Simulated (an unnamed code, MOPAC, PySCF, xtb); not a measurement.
Dimer: FH2Sb (SMILES [F][SbH2]) (first 4 atoms) with FH2Sb (SMILES [F][SbH2]); geometry from B3LYP-D3(BJ)/def2-TZVP, rigid monomers moved along the line of their centres of mass till F1···Sb6 is 2.63 Å.
(charge 0, multiplicity 1):
```xyz
8

F      1.00387    -0.02922     0.91281
Sb    -0.70697    -0.00928    -0.04773
H     -1.14835    -1.59500     0.44087
H      0.03981    -0.65678    -1.46812
F     -1.07484     0.14053     2.55265
Sb     0.60149    -0.22407     3.50500
H      0.72151    -1.84135     2.94100
H     -0.26568    -0.77592     4.89711
```

Interaction energies are E(AB) − E(A) − E(B) at the monomers' geometry in the complex; basis-set methods are counterpoise corrected.

The state reached by AM1, PM7 isn't checked; PM7 holds dispersion and hydrogen-bond terms.

Run with the unnamed code (Gaussian orbitals); MOPAC for AM1, PM7 (differences of heats of formation); PySCF for the dispersion terms; xtb for the GFN methods. Values without a source in brackets are computed. In def2 rows elements past Kr take small-core potentials, without spin–orbit coupling.

One of these levels gives 7.45 kcal/mol for the interaction energy. Which one is it?
A. GFN2-xTB
B. PBE-D3(BJ)/def2-TZVPPD
C. PM7
D. AM1

D, AM1. The others give 3.91 (PM7), -10.90 (GFN2-xTB), -4.96 (PBE-D3(BJ)/def2-TZVPPD)

The unnamed code is a first-principles code.
